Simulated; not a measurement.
# Ag2Br (built on the sites of a database entry of Ag2F): a soft mode frozen in

Which phase does Ag2Br (built on the sites of a database entry of Ag2F) fall into along its unstable mode, and how much energy does it gain?

Main program and level: unnamed code; DFT RPBE, scalar-relativistic, plane waves, PAW.

Report form: the programs' logs are mostly left out.

The structure was built from a prototype and need not be the compound's stable phase.

## (1) The structure

It takes space group P-3m1 (No. 164, trigonal). The conventional cell has a = 3.669 Å, b = 3.669 Å, c = 6.160 Å, α = 90.00°, β = 90.00°, γ = 120.00°. Ag has 3 Ag at 2.90 Å and 3 Br at 2.97 Å nearest. Br has 6 Ag at 2.97 Å nearest. Farther neighbours and most contacts between anions are not listed.

## (2) Phonons on a q mesh

The cell comes from relaxations at this level that are not shown. The mesh has a single point along some directions, so zone-edge points there are not solved. Linear response on a 3×3×1 q mesh gives force constants as far as a supercell of that size would.

input.yaml

```yaml
crystal:
  lattice:
    - [3.6689637021, -3.3549e-06, 0.0]
    - [-1.8344789456, 3.177417449, 0.0]
    - [0.0, 0.0, 6.1603525706]
  atoms:
    - { symbol: Ag, position: [0.6666666667, 0.3333333333, 0.3388493192] }
    - { symbol: Ag, position: [0.3333333333, 0.6666666667, 0.6611506808] }
    - { symbol: Br, position: [0.0, 0.0, 0.0] }
kpoints:
  mp_grid: { grid: [12, 12, 6] }
hamiltonian:
  xc: rpbe
scf:
  occupations: { method: methfessel_paxton, width: 0.15 }
output:
  eigenvalues: true
phonons:
  method: dfpt
  qmesh: [3, 3, 1]
  temperatures: { t_max: 1000, t_step: 50 }
  qpath:
    path:
      - [[0.0, 0.0, 0.0], [0.5, 0.0, 0.0], [0.33333333, 0.33333333, 0.0], [0.0, 0.0, 0.0], [0.0, 0.0, 0.5], [0.5, 0.0, 0.5], [0.33333333, 0.33333333, 0.5], [0.0, 0.0, 0.5]]
      - [[0.5, 0.0, 0.5], [0.5, 0.0, 0.0]]
      - [[0.33333333, 0.33333333, 0.5], [0.33333333, 0.33333333, 0.0]]
    npoints: 10
```

Launch:

```bash
$ dft run input.yaml --threads 8 --pin off --max-ram 14336MiB --backend cpu --events-out ev --progress --plain --runs-dir out
```

Run time: 2.8 min. Hardware: 8 threads of Arm Neoverse V2, shared host; peak memory 3.4 GiB; 21 min of CPU time.

This step gave:

```
volume per atom                                               : 23.94 Å³
gap on the k-mesh                                             : 0 eV
sum-rule residual before enforcement                          : 5.04e-5 eV/Å²
point group                                                   : -3m
highest optical mode at the zone centre (no LO-TO term)       : 129.0 cm⁻¹
lowest optical zone-centre mode                               : 36.09 cm⁻¹
lowest mode on the q mesh (acoustic modes at Γ apart)         : -41.48 cm⁻¹
highest frequency at a solved wavevector (no LO-TO term at Γ) : 129.0 cm⁻¹
```

Frequencies (cm⁻¹) solved at each irreducible wavevector; negative means imaginary. Frequencies by wavevector, by row:

```
q in reciprocal lattice units  star  mode 1  mode 2  mode 3  mode 4  mode 5  mode 6  mode 7  mode 8  mode 9
                        0 0 0     1       0       0       0    36.1    36.1    80.9    80.9    89.3     129
                   0 0.3333 0     6   -25.6    23.2    31.8    46.7    60.4    79.5    89.8   105.2   117.1
              0.3333 0.3333 0     2   -41.5    18.7    18.7    25.3    78.5    92.2    92.2   111.5   111.5
```

Symmetry leaves 3 wavevectors to solve. The lowest mode among them, the acoustic zeros apart, lies at q = (0.333, 0.333, 0) and is imaginary, 41.5i cm⁻¹, so the energy falls along it.

## (3) The mode frozen in, largest atomic shift 0 Å

The mode followed lies at q = (0, 0.333, 0) with frequency 25.6i cm⁻¹, one of the unstable modes though not the softest. At small amplitude the distorted cell has space group no. 12 by a symmetry search on the positions. The undistorted cell that holds it gives the zero of energy on the same k mesh.

System of this step: Ag2Br (built on the sites of a database entry of Ag2F). The structure is trigonal, space group P-3m1 (No. 164). The conventional cell has a = 3.669 Å, b = 3.669 Å, c = 6.160 Å, α = 90.00°, β = 90.00°, γ = 120.00°. Ag has 3 Ag at 2.90 Å and 3 Br at 2.97 Å nearest. Nearest to Br lie 6 Ag at 2.97 Å. Farther neighbours and most contacts between anions are not listed.

input.yaml

```yaml
crystal:
  lattice:
    - [-3.6689637021, 3.3549e-06, 0.0]
    - [0.0, 0.0, -6.1603525706]
    - [-1.8344905674, -9.5322456372, 0.0]
  atoms:
    - { symbol: Ag, position: [0.2222222222, 0.6611506808, 0.5555555556] }
    - { symbol: Ag, position: [0.8888888889, 0.6611506808, 0.2222222222] }
    - { symbol: Ag, position: [0.5555555556, 0.6611506808, 0.8888888889] }
    - { symbol: Ag, position: [0.7777777778, 0.3388493192, 0.4444444444] }
    - { symbol: Ag, position: [0.4444444444, 0.3388493192, 0.1111111111] }
    - { symbol: Ag, position: [0.1111111111, 0.3388493192, 0.7777777778] }
    - { symbol: Br, position: [0.3333333333, 0.0, 0.3333333333] }
    - { symbol: Br, position: [0.0, 0.0, 0.0] }
    - { symbol: Br, position: [0.6666666667, 0.0, 0.6666666667] }
kpoints:
  mp_grid: { grid: [8, 6, 8] }
hamiltonian:
  xc: rpbe
scf:
  occupations: { method: methfessel_paxton, width: 0.15 }
output:
  forces: true
  stress: true
  eigenvalues: true
```

The job ended after 11 s (8 threads; peak memory 1.7 GiB).

This run has no spin polarisation although its electron count is odd.

This step gave:

| Item | Value |
| --- | --- |
| pressure | 0.001531 GPa |
| energy from the undistorted cell | 0 meV/atom |

## (4) The mode frozen in, largest atomic shift 0.45 Å

The atoms are moved along the unstable eigenvector, the largest shift by 0.45 Å, with the cell fixed.

input.yaml

```yaml
crystal:
  lattice:
    - [-3.6689637021, 3.3549e-06, 0.0]
    - [0.0, 0.0, -6.1603525706]
    - [-1.8344905674, -9.5322456372, 0.0]
  atoms:
    - { symbol: Ag, position: [0.226355987, 0.649068323, 0.547288026] }
    - { symbol: Ag, position: [0.8925122531, 0.6684157809, 0.2149754939] }
    - { symbol: Ag, position: [0.5477985766, 0.6659675003, 0.9044028469] }
    - { symbol: Ag, position: [0.774154422, 0.3315842072, 0.4516911559] }
    - { symbol: Ag, position: [0.4403106716, 0.3509316753, 0.1193786568] }
    - { symbol: Ag, position: [0.1188681083, 0.3340318116, 0.7622637835] }
    - { symbol: Br, position: [0.3333333319, -5.16e-08, 0.3333333362] }
    - { symbol: Br, position: [0.0019951772, 0.0727863444, -0.0039903544] }
    - { symbol: Br, position: [0.6646714909, -0.0727862928, 0.6706570183] }
kpoints:
  mp_grid: { grid: [8, 6, 8] }
hamiltonian:
  xc: rpbe
scf:
  occupations: { method: methfessel_paxton, width: 0.15 }
output:
  forces: true
  stress: true
  eigenvalues: true
```

Run time: 10 s. Hardware: 8 threads; peak memory 1.8 GiB.

This step gave:

```
pressure                         : 0.9595 GPa
energy from the undistorted cell : -3.81 meV/atom
```

The energy, extrapolated to zero smearing, is -3.81 meV/atom against the undistorted cell.

The run ends at a pressure of 0.96 GPa, with forces up to 0.24 eV/Å.

## (5) Energy along the mode, all amplitudes (two of the runs are shown above)

An imaginary frequency means negative curvature, so the energy should fall and then rise again as anharmonic terms take over.

Numbers from this step:

| Item | Value |
| --- | --- |
| depth at the lowest point sampled | 3.81 meV/atom |
| largest atomic shift at that point | 0.45 Å |

Table of energy from the parent by largest shift of an atom, one sign:

```
largest shift of an atom, one sign (Å)  energy from the parent (meV/atom)
                                 0.000                                  0
                                 0.040                             -0.052
                                 0.080                             -0.221
                                 0.140                             -0.699
                                 0.220                              -1.68
                                 0.320                              -3.05
                                 0.450                              -3.81
                                 0.600                              -1.03
```

Displacement at unit largest shift by atom:

```
atom  x (Å)   y (Å)   z (Å)   size
 Ag1  0.000   0.175   0.165  0.241
 Ag2  0.000   0.154  -0.099  0.183
 Ag3  0.000  -0.329  -0.066  0.336
 Ag4  0.000  -0.154   0.099  0.183
 Ag5  0.000  -0.175  -0.165  0.241
 Ag6  0.000   0.329   0.066  0.336
 Br7  0.000   0.000   0.000  0.000
 Br8  0.000   0.085  -0.996  1.000
 Br9  0.000  -0.085   0.996  1.000
```

The lowest of the steps tried is at 0.45 Å, 3.81 meV/atom below the parent; the bottom of the well need not coincide with a step.

## (6) Relaxation from the frozen mode

Starting from the lowest point found, all atoms and the cell are let go, so that strain and other modes of the same symmetry can join in.

input.yaml, as its differences from that of step 4:

```diff
@@ -25 +25,6 @@
   eigenvalues: true
+relax:
+  adjacent_minimum: "off"
+  f_tol: 0.002
+  max_steps: 120
+  cell: { stress_tol: 0.03 }
```

The job ended after 4 min (8 threads; peak memory 1.9 GiB).

Relaxation path:

```
step  energy less that of the first step (eV)  largest force component (eV/Å)  pressure (GPa)  volume (Å³)
   1                                   0.0000                          0.2030            0.96       215.45
   2                                  -0.0656                          0.1665           -0.05       219.84
   3                                  -0.1381                          0.2947           -0.45       222.81
   4                                  -0.3052                          0.3666           -0.57       226.05
   5                                  -0.4372                          0.3414           -0.55       229.40
   6                                  -0.5190                          0.3459           -0.59       232.07
   7                                  -0.6901                          0.1784            0.12       226.87
   8                                  -0.7722                          0.0959            0.02       227.47
   9                                  -0.8159                          0.0665            0.01       227.48
  10                                  -0.8363                          0.0337            0.32       224.80
  11                                  -0.8393                          0.0193           -0.03       227.09
  12                                  -0.8408                          0.0082            0.06       227.00
  13                                  -0.8410                          0.0029           -0.02       227.36
  14                                  -0.8411                          0.0004            0.00       227.23
 15*                                  -0.8463                          0.0004            0.05       227.23
  16                                  -0.8467                          0.0021            0.01       227.43
  17                                  -0.8468                          0.0003            0.00       227.40
 18*                                  -0.8468                          0.0004            0.00       227.40
```

Relaxation steps marked * repeat the geometry before them on a plane-wave basis chosen anew for their cell, so energy and pressure can jump there.

Forces are held to the 4 operations that the run works with; a distortion that breaks them can't arise in this run.

```
     cell as run  before  after   change
           a (Å)   3.669  3.636   -0.9 %
           b (Å)   6.160  6.552   +6.4 %
           c (Å)   9.707  9.843   +1.4 %
           α (°)   90.00  80.87  -10.1 %
           β (°)   79.11  79.36   +0.3 %
volume (Å³/atom)   23.94  25.27   +5.5 %
```

The atoms that moved most (Å, as changes of fractional coordinates times the final cell):

```
atom     dx      dy      dz  length
 Ag3  0.000  -1.020  -1.087   1.490
 Ag6  0.000   1.020   1.087   1.490
 Br9  0.000  -0.315   0.686   0.755
 Br8  0.000   0.315  -0.686   0.755
 Ag1  0.000   0.200   0.335   0.390
 Ag5  0.000  -0.200  -0.335   0.390
 Ag2  0.000  -0.203  -0.154   0.255
 Ag4  0.000   0.203   0.154   0.255
```

Final coordinates:

```xyz
9
Lattice="-3.6356 0.0000 0.0000 0.0000 -0.5179 -6.5310 -1.8178 -9.6407 -0.8014" Properties=species:S:1:pos:R:3 pbc="T T T"
Ag   -1.8178   -5.4126   -4.3430
Ag   -3.6356   -2.6221   -4.6913
Ag   -3.6356  -10.0836   -6.1610
Ag   -3.6356   -4.3230   -2.3740
Ag   -1.8178   -1.5325   -2.7223
Ag   -1.8178   -6.5021   -1.7058
Br   -1.8178   -3.2136   -0.2671
Br    0.0000    0.3163   -1.1586
Br   -3.6356   -6.7434    0.6243
```

This step gave:

* pressure: 0.002923 GPa
* volume per atom: 25.27 Å³

The distorted start has space group C2/m; the relaxation ends in C2/m.

## (7) The phases reached

The phases reached along the modes that were followed are set side by side.

Energies are those of the first relaxation, on the mesh of the frozen mode; space group, volume and gap are those of the last relaxation. Phases, by row:

```
                 mode frozen in  space group  energy from parent (meV/atom)  volume (Å³/atom)  gap on mesh (eV)  lowest zone-centre optical mode (cm⁻¹)  largest shift (Å)
                         parent        P-3m1                              0             23.94                 0                                       –                  –
q = (0.333, 0.333, 0), 41i cm⁻¹          P-3                         -16.83              23.6                 0                                       –              0.523
    q = (0, 0.333, 0), 26i cm⁻¹         C2/m                         -97.87             25.27                 0                                       –              1.628
```

## (8) What came out

| Item | Value |
| --- | --- |
| unstable mode of the parent | q = (0, 0.333, 0), 26i cm⁻¹ |
| depth at the lowest point sampled | 3.81 meV/atom |
| largest atomic shift at that point | 0.45 Å |
| space group reached (within 0.01 Å) | C2/m |
| energy gained over the parent (first relaxation, on the mesh of the frozen mode) | 97.9 meV/atom |
| volume per atom, phase reached | 25.3 Å³ |

**Reading.** Along this mode the structure falls into C2/m, 97.9 meV/atom below the parent. At the parent's cell the well is 3.81 meV/atom deep on the steps tried, with its lowest point at a shift of 0.45 Å. Relaxing atoms and cell changes the gain by +94.06 meV/atom against the lowest step (energies at zero smearing). Most of the total comes from this relaxation. The modes of the phase reached were not computed on this path. Of the 2 patterns followed to their end from this parent, this one reaches the lowest energy. Each path keeps the symmetry of its pattern, so a lower phase may lie along a pattern not tried. The q mesh is too sparse to interpolate, so only the solved wavevectors are given. With no gap, or one that is small against the smearing, the frequencies hang on the k mesh and the smearing, most of all near Kohn anomalies. The phonon runs are without spin polarisation, although the cell has an odd electron count. A phonon run warned that its eigensolver left some bands unconverged in a pass. The starting cell was built on a prototype and not taken from a measurement, so the phase need not exist.

[Logs are printed without paths, hosts, clocks, repeated set-up lines and the standing remarks that a program may print on its own settings, such as how far it seeks lower states.]

[Hosts, paths, dates, database ids (printed as entryN), source tags and the programs' standing remarks are cut or masked in the printed files.]
